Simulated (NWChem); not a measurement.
|  | SMILES | formula | geometry optimised at |
|---|---|---|---|
| A | CCCCC#N | C5H9N | PBE0/def2-SVP |
| B | [OH][Ge]([OH])([F])[F] | GeH2O2F2 | B3LYP/6-31G* (spherical d) |
| C | CB(S)S | CH5BS2 | B3LYP/6-31G* (spherical d) |
| D | O=C[C@H](F)[SiH3] | C2H5FOSi | PBE0/def2-SVP |

Problem. Rank by dipole moment, lowest first, as NWChem gives it at B3LYP/6-31G*. Flexible species stand in one conformer each, which need not be the lowest.

Solution. B (0.27 D), C (0.70 D), D (1.24 D), A (4.12 D)
